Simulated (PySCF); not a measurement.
WOCl2, SMILES [O]=[W]([Cl])[Cl] (connectivity only; charge and spin as stated), neutral, multiplicity 3.

Geometry: B3LYP-D3(BJ)/def2-SVP. The spin state was assumed, not searched. The def2 effective core potentials stand for the cores of W; spin–orbit coupling is left out.

Method: TDA-CAM-B3LYP/def2-SVPD (PySCF 2.14.0).

Vertical excitations. The molecule is in vacuum.

Question: Estimate the UV-visible absorptions. (Estimate from the structure and the level; the computed values follow.)

Answer: 
| state | energy (eV) | λ (nm) | f | main pairs |
|---|---|---|---|---|
| root 1 | 1.71 | 723 | 0.006 | α HOMO→LUMO 94 % |
| root 2 | 2.43 | 510 | 0.003 | α HOMO−1→LUMO 95 % |
| root 3 | 2.83 | 439 | 0.000 | α HOMO→LUMO+1 96 % |
| root 4 | 3.13 | 396 | 0.000 | α HOMO→LUMO+2 93 % |
| root 5 | 3.76 | 330 | 0.005 | α HOMO−1→LUMO+1 97 % |
| root 6 | 3.99 | 311 | 0.001 | α HOMO−1→LUMO+2 98 % |
| root 7 | 4.84 | 256 | 0.001 | β HOMO→LUMO 92 % |
| root 8 | 5.02 | 247 | 0.010 | β HOMO−1→LUMO 97 % |
| root 9 | 5.06 | 245 | 0.001 | β HOMO−2→LUMO 97 % |
| root 10 | 5.13 | 242 | 0.000 | α HOMO−2→LUMO 51 %, α HOMO−5→LUMO 31 %, β HOMO−3→LUMO 6 % |
Unrestricted roots are not spin-pure.
